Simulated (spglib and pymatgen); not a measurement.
```
CELL_PARAMETERS angstrom
     -2.10161     2.10161     7.48097
      2.10161    -2.10161     7.48097
      2.10161     2.10161    -7.48097
ATOMIC_POSITIONS crystal
  La 0.91910 0.91910 0.00000
  La 0.66910 0.16910 0.50000
  As 0.50006 0.50006 0.00000
  As 0.25006 0.75006 0.50000
  Rh 0.08493 0.58493 0.50000
  Rh 0.33493 0.33493 0.00000
```

Q: Give the reciprocal lattice vectors (with 2π) and the volume of the Brillouin zone.

A: rows in 1/Å:
```
0.0000  1.4949  0.4199
1.4949  0.0000  0.4199
1.4949  1.4949  0.0000
```

Zone volume 1.877 Å⁻³.

Q: Reduce the Γ-centred 11×11×11 Monkhorst–Pack mesh by symmetry and time reversal: how many points are left?

A: 126 of 1331.

Coordinates from mp-10956 of the Materials Project (computed, not measured). (spglib and pymatgen; tolerance 0.01 Å.)
